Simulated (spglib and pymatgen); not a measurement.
```cif
data_Ag2GaInSe4
_chemical_formula_sum 'In1 Ga1 Ag2 Se4'
_space_group_name_H-M_alt 'P 1'
_space_group_IT_number 1
_cell_length_a 7.26583
_cell_length_b 7.26583
_cell_length_c 7.26583
_cell_angle_alpha 130.109
_cell_angle_beta 130.109
_cell_angle_gamma 73.233
loop_
_space_group_symop_operation_xyz
  'x, y, z'
loop_
_atom_site_label
_atom_site_type_symbol
_atom_site_fract_x
_atom_site_fract_y
_atom_site_fract_z
_atom_site_occupancy
In1 In 0.50000 0.50000 0.00000 1
Ga1 Ga 0.75000 0.25000 0.50000 1
Ag1 Ag 0.25000 0.75000 0.50000 1
Ag2 Ag 0.00000 0.00000 0.00000 1
Se1 Se 0.10463 0.13538 0.50271 1
Se2 Se 0.86462 0.36733 0.96925 1
Se3 Se 0.63267 0.60192 0.49729 1
Se4 Se 0.39808 0.89537 0.03075 1
```

Q: What is the symmetry of this crystal? Give space group, standard cell and sites.

A: Tetragonal, point group -4, Pearson symbol tI16; the primitive cell holds 8 atoms. Sites, in one of the equivalent choices of origin:

Space group I-4 (No. 82); a = 6.129 Å, b = 6.129 Å, c = 11.664 Å, α = 90.00°, β = 90.00°, γ = 90.00°

```
atom  site  symmetry       x       y       z
----  ----  --------  ------  ------  ------
In      2b      -4..  0.0000  0.0000  0.5000
Ga      2c      -4..  0.0000  0.5000  0.2500
Ag      2d      -4..  0.5000  0.0000  0.2500
Ag      2a      -4..  0.0000  0.0000  0.0000
Se      8g         1  0.2333  0.2640  0.3687
```

Coordinates from mp-1223911 of the Materials Project (computed, not measured). Analysis: spglib and pymatgen, 0.01 Å.
